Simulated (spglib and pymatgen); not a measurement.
# Ba2Ca3Tl2(CuO3)4 in I4/mmm

Space group I4/mmm (No. 139); a = 3.9153 Å, b = 3.9153 Å, c = 43.8125 Å, α = 90.00°, β = 90.00°, γ = 90.00°

```csv
atom,site,symmetry,x,y,z
Ba,4e,4mm,0.0000,0.0000,0.1547
Ca,4e,4mm,0.0000,0.0000,0.0741
Ca,2a,4/mmm,0.0000,0.0000,0.0000
Tl,4e,4mm,0.0000,0.0000,0.2762
Cu,4e,4mm,0.0000,0.0000,0.3912
Cu,4e,4mm,0.0000,0.0000,0.4628
O,8g,2mm.,0.0000,0.5000,0.0368
O,4e,4mm,0.0000,0.0000,0.3241
O,8g,2mm.,0.0000,0.5000,0.1096
O,4d,-4m2,0.0000,0.5000,0.2500
```

Question: Describe the stacking of atomic layers parallel to (100) and the surface mesh of an ideal cut.

Answer: Surface mesh 3.915 Å × 43.812 Å, angle 90.0°, area 171.54 Å². The stacking repeats (up to a lateral shift) every 1.958 Å. Layers (atoms within 0.1 Å grouped), per mesh:

```json
[
 {"layer": "1", "height (Å)": "0.00", "atoms": "Ba2 Ca3 Cu4 O12 Tl2", "formal charge": "0", "gap to next (Å)": "1.96"}
]
```

With formal charges Ba +2, Ca +2, Tl +3, Cu +2, O -2: every layer is neutral, Tasker type I (non-polar).

The structure is the DFT-relaxed one (GGA, GGA+U or r2SCAN) of Materials Project entry mp-556574. Worked out with spglib and pymatgen to 0.01 Å.
